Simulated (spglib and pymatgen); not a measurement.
Simulated powder pattern, Cu Kα1, λ = 1.54056 Å (kinematic, ideal powder, no thermal factors, no anomalous dispersion; the 14 strongest lines at most, above 1 %, up to 2θ = 90°):

| 2θ (°) | I/Imax (%) |
|---|---|
| 16.71 | 38 |
| 19.22 | 81 |
| 20.07 | 25 |
| 26.91 | 27 |
| 27.64 | 32 |
| 27.93 | 100 |
| 29.73 | 64 |
| 33.25 | 50 |
| 33.80 | 39 |
| 37.18 | 22 |
| 40.15 | 38 |
| 42.02 | 21 |
| 47.72 | 21 |
| 54.48 | 23 |

Problem. Which structure gives this pattern?
A) Tm(SiOs)2, I4/mmm (No. 139), a = b = 4.1589 Å, c = 9.4853 Å, α = β = γ = 90.00°
B) Tm(CoSi)2, I4/mmm (No. 139), a = b = 3.8234 Å, c = 9.6187 Å, α = β = γ = 90.00°
C) Tm2Si2O7, C2/m (No. 12), a = 6.7697 Å, b = 8.8408 Å, c = 4.7175 Å, α = γ = 90.00°, β = 102.01°
D) Tm(MnSi)2, I4/mmm (No. 139), a = b = 3.8445 Å, c = 10.4034 Å, α = β = γ = 90.00°

Solution. C, Tm2Si2O7, C2/m (No. 12), a = 6.7697 Å, b = 8.8408 Å, c = 4.7175 Å, α = γ = 90.00°, β = 102.01°

Other candidates: Tm(SiOs)2, DFT-relaxed, Materials Project mp-570217; Tm(CoSi)2, DFT-relaxed, Materials Project mp-3262; Tm(MnSi)2, DFT-relaxed, Materials Project mp-1207007.

The structure is the DFT-relaxed one (GGA, GGA+U or r2SCAN) of Materials Project entry mp-1095467. (spglib and pymatgen; tolerance 0.01 Å.)
